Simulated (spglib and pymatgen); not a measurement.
Space group I4/mmm (No. 139); a = b = 4.042 Å, c = 9.559 Å, α = β = γ = 90.00°

| atom | site | symmetry | x | y | z |
|---|---|---|---|---|---|
| Nd | 2a | 4/mmm | 0.0000 | 0.0000 | 0.0000 |
| Si | 4e | 4mm | 0.0000 | 0.0000 | 0.3681 |
| Ni | 4d | -4m2 | 0.0000 | 0.5000 | 0.2500 |

Q: What layers does a cut along (110) meet, and what is the surface unit cell?

A: Surface mesh 5.569 Å × 5.569 Å, angle 118.2°, area 27.32 Å². The stacking repeats (up to a lateral shift) every 2.858 Å. Layers (atoms within 0.1 Å grouped), per mesh:

```
layer  height (Å)   atoms  gap to next (Å)
-----  ----------  ------  ---------------
1            0.00     Ni2             1.43
2            1.43  Nd Si2             1.43
```

Coordinates from mp-4007 of the Materials Project (computed, not measured). Analysis: spglib and pymatgen, 0.01 Å.
